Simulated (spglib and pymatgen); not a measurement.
```
Y2Co3Si5
1.0
    5.35295    -5.67999     0.00000
    5.35295     5.67999     0.00000
   -2.63558     0.00000     4.81087
Y Co Si
4 6 10
Cartesian
  5.91843   1.53485   3.54162
  2.15189  -1.53485   1.26925
  0.83410   1.53485   3.67469
  7.23622  -1.53485   1.13618
  1.98490  -1.56438   4.20268
  6.08543   1.56438   0.60819
  4.76764  -1.56438   3.01362
  3.30269   1.56438   1.79724
  3.37627  -5.63626   3.60815
  4.69406   5.63626   1.20272
 -0.02287  -1.13316   3.19076
  8.09319   1.13316   1.62011
  6.77541  -1.13316   4.02554
  1.29492   1.13316   0.78533
  3.37627  -3.22737   3.60815
  4.69406   3.22737   1.20272
  3.37627   0.12791   3.60815
  4.69406  -0.12791   1.20272
  3.37627   3.05879   3.60815
  4.69406  -3.05879   1.20272
```

Problem. Compute the reciprocal basis b1, b2, b3 (a_i·b_j = 2π δ_ij).

Solution. rows in 1/Å:
```
 0.5869  -0.5531   0.3215
 0.5869   0.5531   0.3215
 0.0000   0.0000   1.3060
```

Zone volume 0.8479 Å⁻³.

Problem. Reduce the Γ-centred 4×4×6 Monkhorst–Pack mesh by symmetry and time reversal: how many points are left?

Solution. 34 of 96.

The structure is the DFT-relaxed one (GGA, GGA+U or r2SCAN) of Materials Project entry mp-1188435. By spglib and pymatgen, symprec 0.01 Å.
